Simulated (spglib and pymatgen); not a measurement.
Space group P4/n, origin choice 1 (No. 85); a = b = 8.8946 Å, c = 8.8538 Å, α = β = γ = 90.00°

```csv
atom,site,symmetry,x,y,z
Zr,2c,4..,0.5000,0.0000,0.2559
Zr,8g,1,0.1034,0.2039,0.2662
Ni,2a,-4..,0.0000,0.0000,0.0000
Sb,8g,1,0.2732,0.0841,0.0010
Sb,2c,4..,0.0000,0.5000,0.3927
Sb,8g,1,0.0979,0.1979,0.6150
```

**Question.** Expand the sites to the full conventional cell.

**Answer.** 30 atoms, in fractional coordinates:

| atom | x | y | z |
|---|---|---|---|
| Zr | 0.0000 | 0.5000 | 0.7441 |
| Zr | 0.5000 | 0.0000 | 0.2559 |
| Zr | 0.1034 | 0.2039 | 0.2662 |
| Zr | 0.2039 | 0.8966 | 0.7338 |
| Zr | 0.2961 | 0.6034 | 0.2662 |
| Zr | 0.3966 | 0.2961 | 0.7338 |
| Zr | 0.6034 | 0.7039 | 0.7338 |
| Zr | 0.7039 | 0.3966 | 0.2662 |
| Zr | 0.7961 | 0.1034 | 0.7338 |
| Zr | 0.8966 | 0.7961 | 0.2662 |
| Ni | 0.0000 | 0.0000 | 0.0000 |
| Ni | 0.5000 | 0.5000 | 0.0000 |
| Sb | 0.0841 | 0.7268 | 0.9990 |
| Sb | 0.2268 | 0.4159 | 0.9990 |
| Sb | 0.2732 | 0.0841 | 0.0010 |
| Sb | 0.4159 | 0.7732 | 0.0010 |
| Sb | 0.5841 | 0.2268 | 0.0010 |
| Sb | 0.7268 | 0.9159 | 0.0010 |
| Sb | 0.7732 | 0.5841 | 0.9990 |
| Sb | 0.9159 | 0.2732 | 0.9990 |
| Sb | 0.0000 | 0.5000 | 0.3927 |
| Sb | 0.5000 | 0.0000 | 0.6073 |
| Sb | 0.0979 | 0.1979 | 0.6150 |
| Sb | 0.1979 | 0.9021 | 0.3850 |
| Sb | 0.3021 | 0.5979 | 0.6150 |
| Sb | 0.4021 | 0.3021 | 0.3850 |
| Sb | 0.5979 | 0.6979 | 0.3850 |
| Sb | 0.6979 | 0.4021 | 0.6150 |
| Sb | 0.8021 | 0.0979 | 0.3850 |
| Sb | 0.9021 | 0.8021 | 0.6150 |

Coordinates from mp-1192450 of the Materials Project (computed, not measured). Analysis: spglib and pymatgen, 0.01 Å.
